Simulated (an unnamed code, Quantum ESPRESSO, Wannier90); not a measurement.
# Ballistic channels from Wannier functions: straight chain of alternating Au and S, spacing 2.30 Å, part 3 of 5

Aim: a Wannier model and the conductance steps that follow from it, for this wire: straight chain of alternating Au and S, spacing 2.30 Å.

Quantum ESPRESSO 7.5 and Wannier90 3.1.0; plane-wave DFT, PBE, GBRV ultrasoft pseudopotentials; cross-check by the unnamed code with PAW datasets.

So far. Step 2 (SCF with pw.x): The run needed 10 iterations to bring the estimated error under 1e-07 Ry.

### 6. Localisation, bands and conductance

Level of this step: maximally localised Wannier functions and ballistic conductance; plane-wave DFT, PBE, GBRV ultrasoft pseudopotentials (Wannier90).

After disentangling and localising, transport_mode = bulk builds principal layers from hoppings within dist_cutoff and counts open channels.

wan.win reads:

```
num_wann = 10
num_bands = 24
num_iter = 200
num_print_cycles = 20
conv_tol = 1e-8
conv_window = 5
guiding_centres = true
dis_num_iter = 1500
dis_conv_tol = 1e-8
dis_win_min = -14.9433
dis_win_max = 5.0567
dis_froz_max = -2.4433
search_shells = 120
fermi_energy = -3.9433

transport = true
transport_mode = bulk
one_dim_axis = z
dist_cutoff = 18.27
dist_cutoff_mode = one_dim
tran_win_min = -4.0
tran_win_max = 2.0
tran_energy_step = 0.02

bands_plot = true
bands_num_points = 96
begin kpoint_path
G 0.0 0.0 0.0 Z 0.0 0.0 0.5
end kpoint_path

begin projections
Au:s;d
S:s;p
end projections

begin unit_cell_cart
ang
  8.0000000000 0.0000000000 0.0000000000
  0.0000000000 8.0000000000 0.0000000000
  0.0000000000 0.0000000000 4.5928000000
end unit_cell_cart

begin atoms_frac
  Au 0.0000000000 0.0000000000 0.0000000000
  S  0.0000000000 0.0000000000 0.5000000000
end atoms_frac

mp_grid = 1 1 8
begin kpoints
  0.0 0.0 0.0000000000
  0.0 0.0 0.1250000000
  0.0 0.0 0.2500000000
  0.0 0.0 0.3750000000
  0.0 0.0 0.5000000000
  0.0 0.0 0.6250000000
  0.0 0.0 0.7500000000
  0.0 0.0 0.8750000000
end kpoints
```

On the command line:

```sh
$ OMP_NUM_THREADS=1 wannier90.x wan > wan.run.log
```

The log of the run:

```text
[banner, memory and clock lines left out]
+---------------------------------------------------+
             |                                                   |
             |                   WANNIER90                       |
             |                                                   |
             +---------------------------------------------------+
             |                                                   |
             |        Welcome to the Maximally-Localized         |
             |        Generalized Wannier Functions code         |
             |                             |
             |                                                   |
             |                                                   |
             |  Wannier90 Developer Group:                       |
             |    Giovanni Pizzi    (EPFL)                       |
             |    Valerio Vitale    (Cambridge)                  |
             |    David Vanderbilt  (Rutgers University)         |
             |    Nicola Marzari    (EPFL)                       |
             |    Ivo Souza         (Universidad del Pais Vasco) |
             |    Arash A. Mostofi  (Imperial College London)    |
             |    Jonathan R. Yates (University of Oxford)       |
             |                                                   |
             |  For the full list of Wannier90 3.x authors,      |
             |  please check the code documentation and the      |
             |  README on the GitHub page of the code            |
             |                                                   |
             |                                                   |
             |                                                   |
             |  [ref] "Wannier90 as a community code:            |
             |        new features and applications",            |
             |        165902 (2020).                             |
             |            |
             |                                                   |
             |  in any publications arising from the use of      |
             |                                                   |
             |  [ref] "Maximally Localized Generalised Wannier   |
             |         Functions for Composite Energy Bands"     |
             |         N. Marzari and D. Vanderbilt              |
             |         Phys. Rev. B 56 12847 (1997)              |
             |                                                   |
             |  [ref] "Maximally Localized Wannier Functions     |
             |         for Entangled Energy Bands"               |
             |         I. Souza, N. Marzari and D. Vanderbilt    |
             |         Phys. Rev. B 65 035109 (2001)             |
             |                                                   |
             |                                                   |
             | Copyright (c) 1996-2020                           |
             |        The Wannier90 Developer Group and          |
             |        individual contributors                    |
             |                                                   |
             |      Release: 3.1.0        5th March    2020      |
             |                                                   |
             | This program is free software; you can            |
             | redistribute it and/or modify it under the terms  |
             | of the GNU General Public License as published by |
             | the Free Software Foundation; either version 2 of |
             | the License, or (at your option) any later version|
             |                                                   |
             | This program is distributed in the hope that it   |
             | will be useful, but WITHOUT ANY WARRANTY; without |
             | even the implied warranty of MERCHANTABILITY or   |
             | FITNESS FOR A PARTICULAR PURPOSE. See the GNU     |
             | General Public License for more details.          |
             |                                                   |
             | You should have received a copy of the GNU General|
             | Public License along with this program; if not,   |
             | write to the Free Software Foundation, Inc.,      |
             | 675 Mass Ave, Cambridge, MA 02139, USA.           |
             |                                                   |
             +---------------------------------------------------+
[date or host left out]
             +---------------------------------------------------+

 ******************************************************************************
 * -> Using CODATA 2006 constant values                                       *
 *    (                      *
 * -> Using Bohr value from CODATA                                            *
 ******************************************************************************

 Running in serial (with parallel executable)

                                    ------
                                    SYSTEM
                                    ------

                              Lattice Vectors (Ang)
                    a_1     8.000000   0.000000   0.000000
                    a_2     0.000000   8.000000   0.000000
                    a_3     0.000000   0.000000   4.592800

                   Unit Cell Volume:     293.93920  (Ang^3)

                        Reciprocal-Space Vectors (Ang^-1)
                    b_1     0.785398   0.000000   0.000000
                    b_2     0.000000   0.785398   0.000000
                    b_3     0.000000   0.000000   1.368051

 *----------------------------------------------------------------------------*
 |   Site       Fractional Coordinate          Cartesian Coordinate (Ang)     |
 +----------------------------------------------------------------------------+
 | Au   1   0.00000   0.00000   0.00000   |    0.00000   0.00000   0.00000    |
 | S    1   0.00000   0.00000   0.50000   |    0.00000   0.00000   2.29640    |
 *----------------------------------------------------------------------------*
                                ------------
                                K-POINT GRID
                                ------------

             Grid size =  1 x  1 x  8      Total points =    8

 *---------------------------------- MAIN ------------------------------------*
 |  Number of Wannier Functions               :                10             |
 |  Number of Objective Wannier Functions     :                10             |
 |  Number of input Bloch states              :                24             |
[...]
Sum of centres and spreads ( -0.000000,  0.000000,  9.185600 )    17.13352124

     20    -0.184E-04     0.0158022479       17.1335212424       0.07  <-- CONV
        O_D=      0.0000000 O_OD=      0.7215474 O_TOT=     17.1335212 <-- SPRD
 Delta: O_D=  0.1586801E-12 O_OD= -0.1844225E-04 O_TOT= -0.1844225E-04 <-- DLTA
 Cycle:     40
[...]
Sum of centres and spreads ( -0.000012,  0.000003,  9.185600 )    17.13325274

     40    -0.130E-04     0.0161005410       17.1332527447       0.08  <-- CONV
        O_D=      0.0000000 O_OD=      0.7212789 O_TOT=     17.1332527 <-- SPRD
 Delta: O_D= -0.3302254E-07 O_OD= -0.1292606E-04 O_TOT= -0.1295909E-04 <-- DLTA
 Cycle:     60
[...]
Sum of centres and spreads ( -0.000006,  0.000001,  9.185600 )    17.13301026

     60    -0.748E-05     0.0123235653       17.1330102555       0.09  <-- CONV
        O_D=      0.0000000 O_OD=      0.7210364 O_TOT=     17.1330103 <-- SPRD
 Delta: O_D= -0.2086363E-07 O_OD= -0.7462907E-05 O_TOT= -0.7483771E-05 <-- DLTA
 Cycle:     80
[...]
Sum of centres and spreads ( -0.000012,  0.000003,  9.185600 )    17.13279514

     80    -0.977E-05     0.0131345526       17.1327951365       0.10  <-- CONV
        O_D=      0.0000000 O_OD=      0.7208213 O_TOT=     17.1327951 <-- SPRD
 Delta: O_D=  0.1916101E-07 O_OD= -0.9787258E-05 O_TOT= -0.9768097E-05 <-- DLTA
 Cycle:    100
[...]
Sum of centres and spreads ( -0.000011,  0.000002,  9.185600 )    17.13259765

    100    -0.158E-04     0.0169049264       17.1325976465       0.11  <-- CONV
        O_D=      0.0000000 O_OD=      0.7206238 O_TOT=     17.1325976 <-- SPRD
 Delta: O_D= -0.4307734E-07 O_OD= -0.1578298E-04 O_TOT= -0.1582606E-04 <-- DLTA

 Writing checkpoint file wan.chk... done

 Cycle:    120
[...]
Sum of centres and spreads ( -0.000006,  0.000001,  9.185600 )    17.13241284

    120    -0.587E-05     0.0109862020       17.1324128404       0.12  <-- CONV
        O_D=      0.0000000 O_OD=      0.7204390 O_TOT=     17.1324128 <-- SPRD
 Delta: O_D= -0.1666644E-07 O_OD= -0.5848612E-05 O_TOT= -0.5865279E-05 <-- DLTA
 Cycle:    140
[...]
Sum of centres and spreads ( -0.000010,  0.000002,  9.185600 )    17.13224215

    140    -0.779E-05     0.0116943291       17.1322421454       0.14  <-- CONV
        O_D=      0.0000000 O_OD=      0.7202683 O_TOT=     17.1322421 <-- SPRD
 Delta: O_D=  0.1530386E-07 O_OD= -0.7802604E-05 O_TOT= -0.7787300E-05 <-- DLTA
 Cycle:    160
[...]
Sum of centres and spreads ( -0.000010,  0.000002,  9.185600 )    17.13208651

    160    -0.124E-04     0.0149679993       17.1320865101       0.15  <-- CONV
        O_D=      0.0000000 O_OD=      0.7201127 O_TOT=     17.1320865 <-- SPRD
 Delta: O_D= -0.3376007E-07 O_OD= -0.1240924E-04 O_TOT= -0.1244300E-04 <-- DLTA
 Cycle:    180
[...]
Sum of centres and spreads ( -0.000005,  0.000001,  9.185600 )    17.13194180

    180    -0.456E-05     0.0097031641       17.1319418040       0.16  <-- CONV
        O_D=      0.0000000 O_OD=      0.7199680 O_TOT=     17.1319418 <-- SPRD
 Delta: O_D= -0.1303843E-07 O_OD= -0.4547853E-05 O_TOT= -0.4560892E-05 <-- DLTA
 Cycle:    200
[...]
Sum of centres and spreads ( -0.000008,  0.000002,  9.185600 )    17.13180906

    200    -0.605E-05     0.0102979323       17.1318090603       0.17  <-- CONV
        O_D=      0.0000000 O_OD=      0.7198352 O_TOT=     17.1318091 <-- SPRD
 Delta: O_D=  0.1213670E-07 O_OD= -0.6057886E-05 O_TOT= -0.6045749E-05 <-- DLTA

 Writing checkpoint file wan.chk... done

 Final State
[...]
WF centre and spread    3  ( -0.000000, -0.000000, -0.000000 )     0.86867131
  WF centre and spread    4  (  0.000000,  0.000000, -0.000000 )     0.86867131
  WF centre and spread    5  ( -0.000000, -0.000000, -0.000000 )     0.75280956
  WF centre and spread    6  ( -0.000000,  0.000000,  0.000000 )     0.76315942
  WF centre and spread    7  ( -0.000009,  0.000002,  2.296400 )     4.70234742
  WF centre and spread    8  (  0.000000,  0.000000,  2.296400 )     2.01821856
  WF centre and spread    9  (  0.000000,  0.000000,  2.296400 )     1.47099024
  WF centre and spread   10  (  0.000000, -0.000000,  2.296400 )     1.47099011
  Sum of centres and spreads ( -0.000008,  0.000002,  9.185600 )    17.13180906

         Spreads (Ang^2)       Omega I      =    16.411973811
        ================       Omega D      =     0.000000025
                               Omega OD     =     0.719835225
    Final Spread (Ang^2)       Omega Total  =    17.131809060

 Writing checkpoint file wan.chk... done

 *---------------------------------------------------------------------------*
 |                               PLOTTING                                    |
 *---------------------------------------------------------------------------*

 Translated centres
    translation centre in fractional coordinate:  0.000000  0.000000  0.250000
  WF centre     1  ( -0.000000, -0.000000,  0.000000 )
  WF centre     2  (  0.000000, -0.000000,  0.000000 )
  WF centre     3  ( -0.000000, -0.000000, -0.000000 )
  WF centre     4  (  0.000000,  0.000000, -0.000000 )
  WF centre     5  ( -0.000000, -0.000000, -0.000000 )
  WF centre     6  ( -0.000000,  0.000000,  0.000000 )
  WF centre     7  ( -0.000009,  0.000002,  2.296400 )
  WF centre     8  (  0.000000,  0.000000,  2.296400 )
  WF centre     9  (  0.000000,  0.000000,  2.296400 )
  WF centre    10  (  0.000000, -0.000000,  2.296400 )

 Calculating interpolated band-structure

 *---------------------------------------------------------------------------*
 |                              TRANSPORT                                    |
 *---------------------------------------------------------------------------*

 Calculation of Quantum Conductance and DoS: bulk mode

 Maximum imaginary part of the real-space Hamiltonian:     0.000001

     Maximum real part of the real-space Hamiltonian at each lattice point
            Lattice point R           Max |H_ij(R)|
                  -5                     0.000000
                  -4                     0.014003
                  -3                     0.029262
                  -2                     0.137045
                  -1                     2.290038
                   0                     7.223473
                   1                     2.290038
                   2                     0.137045
                   3                     0.029262
                   4                     0.014003
                   5                     0.000000

 Number of unit cells inside the principal layer:     4
 Number of Wannier Functions inside the principal layer:    40

 Calculating quantum conductance and density of states... done

 All done: wannier90 exiting
[key lines of the parts left out:]
|  Fermi energy (eV)                         :            -3.943             |
```

Read from the output:

```
lead channels at the Fermi level, one spin                                        : 2.000
total spread                                                                      : 17.13 Å²
gauge-invariant spread                                                            : 16.41 Å²
largest misfit to plane-wave levels between mesh points, inside the frozen window : 0.009460 eV
```

Per spin. Quantum conductance of the perfect wire, open channels against energy, zero at the Fermi level:

```csv
energy (eV),"quantum conductance of the perfect wire, open channels"
-4.000,3
-3.800,3
-3.600,3.00
-3.400,1
-3.200,1
-3.000,1.000
-2.800,3.1e-5
-2.600,1
-2.400,1
-2.200,1
-2.000,1.000
-1.800,7.0e-9
-1.600,5.8e-7
-1.400,2
-1.200,2
-1.020,2
-0.800,2
-0.600,2
-0.400,2
-0.200,2
0.000,2
0.200,2
0.400,1.1e-7
0.600,7.0e-9
0.800,3.2e-8
1.000,1.3e-6
1.200,1.000
1.400,1
1.600,1
1.800,1
2.000,1
```

Wannier functions:

```csv
no.,x (Å),y (Å),z (Å),spread (Å²)
1,0,0,0,2.787
2,0,0,0,1.429
3,0,0,0,0.8687
4,0,0,0,0.8687
5,0,0,0,0.7528
6,0,0,0,0.7632
7,-9.00e-6,2.00e-6,2.296,4.702
8,0,0,2.296,2.018
9,0,0,2.296,1.471
10,0,0,2.296,1.471
```

Electronic bands along the path, in eV, zero at the Fermi level; # counts the bands kept:

```csv
point,#1,#3,#4,#5,#6,#7,#8,#9
Γ,-3.49,-2.94,-2.74,-2.67,-2.67,-1.51,-1.51,1.10
halfway,-5.54,-3.93,-2.66,-2.66,-1.96,-0.62,-0.62,3.88
Z,-7.03,-4.23,-2.66,-2.66,-1.86,0.27,0.27,6.25
```

The electronic bands as a text plot (rows in eV, shown from -7.0 to 5.5 only):

```
    5.2 |**                                  ****
    4.7 |                                ****
    4.2 |                            ****
    3.7 |                         ***
    3.1 |                     ****
    2.6 |                 ****
    2.1 |             ****
    1.6 |       ******
    1.1 |*******
    0.5 |
    0.0 |                                    ********************
   -0.5 |                         ***********
   -1.0 |             ************
   -1.5 |*************
   -2.1 |         ***********************************************
   -2.6 |********************************************************
   -3.1 |******
   -3.6 |**************************
   -4.2 |           ******         ******************************
   -4.7 |                 *****
   -5.2 |                      *****
   -5.7 |                           ******
   -6.2 |                                 ********
   -6.8 |                                         ***************
         Γ                                                      Z
```

Bands and channels are those of the Wannier model: bands that were not projected, and all outside the frozen window, are missing or only approximate.

### 7. Neighbour list from wannier90 -pp, with dis_froz_max − E_F = 0.0

How much does a setting matter? One run is repeated with a change.

wan_w.win is the input of step 6 with these lines changed:

```diff
@@ -11,3 +11,3 @@
 dis_win_max = 5.0567
-dis_froz_max = -2.4433
+dis_froz_max = -3.9433
 search_shells = 120
```

On the command line:

```sh
$ OMP_NUM_THREADS=1 wannier90.x -pp wan_w > wan_w.pp.log
```

### 8. Overlaps and projections

The follow-up step for that run.

wan_w.p2w.in reads:

```
&inputpp
  prefix = 'nscf'
  outdir = './out'
  seedname = 'wan_w'
  write_mmn = .true.
  write_amn = .true.
  write_unk = .false.
/
```

On the command line:

```sh
$ OMP_NUM_THREADS=1 mpirun -n 2 pw2wannier90.x -in wan_w.p2w.in > wan_w.p2w.out
```

(Continued in part 4 of 5.)

[Logs are printed without paths, hosts, clocks, repeated set-up lines and the standing remarks that a program may print on its own settings, such as how far it seeks lower states.]

[Hosts, paths, dates, database ids (printed as entryN), source tags and the programs' standing remarks are cut or masked in the printed files.]

[Maps of the electrostatic potential energy from the unnamed code leave out the sawtooth potential of an applied field or a dipole correction, so their vacuum need not be flat; planar profiles and work functions include it.]
